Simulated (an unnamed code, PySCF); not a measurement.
Gas-phase reaction (SMILES): CC(=O)O[Si](F)(F)F + Cl (HCl) -> F[Si](F)(F)Cl + CC(=O)O; hydrogen chloride cleaves one Si-O bond, a model of a ligand-exchange step.

Structures are relaxed separately at B3LYP-D3(BJ)/def2-TZVP in the unnamed code, one conformer each, not searched for the lowest. Correlated levels leave the core frozen unless marked. No spin-orbit coupling. Non-relativistic. CBS(X,Y): correlation extrapolated as X^-3; Hartree-Fock from the larger set. [CCSD(T)-MP2]/basis is that difference in the basis named. Thermal terms are rigid-rotor harmonic-oscillator values from B3LYP-D3(BJ) frequencies (unnamed code or PySCF) at 298.15 K and 1 atm. 1 Eh = 627.5095 kcal/mol.

```
species             E, RI-MP2/CBS(aug-cc-pV(T+d)Z,aug-cc-pV(Q+d)Z)+[CCSD(T)-MP2]/aug-cc-pV(T+d)Z (unnamed code) (Eh)  E, PBE-D3(BJ)/def2-TZVPD (unnamed code + dftd3) (Eh)  H - E (Eh)
------------------  ------------------------------------------------------------------------------------------  ----------------------------------------------  ----------
CC(=O)O[Si](F)(F)F                                                                                  -816.98806                                      -817.33174     0.07134
Cl (HCl)                                                                                            -460.37874                                      -460.62865     0.01000
F[Si](F)(F)Cl                                                                                      -1048.49307                                     -1049.03134     0.01742
CC(=O)O                                                                                             -228.87321                                      -228.93357     0.06706
```

### Question
Work out ΔE and ΔH at 298.15 K at the first level, then ΔH at the second.

### Answer

1. ΔE = [(-1048.49307) + (-228.87321)] - [(-816.98806) + (-460.37874)] = 0.00052 Eh = 0.3 kcal/mol at RI-MP2/CBS(aug-cc-pV(T+d)Z,aug-cc-pV(Q+d)Z)+[CCSD(T)-MP2]/aug-cc-pV(T+d)Z.
2. The terms H - E add up to 0.00314 Eh, so ΔH = (0.00052 + (0.00314))×627.5095 = 2.3 kcal/mol.
3. At PBE-D3(BJ)/def2-TZVPD the same steps give ΔE = -2.8 and ΔH = -0.9 kcal/mol, a shift of -3.2 from the first level.
4. These values are not checked against measurement here, since the tables used lack a sound gas-phase enthalpy of formation for at least one species.
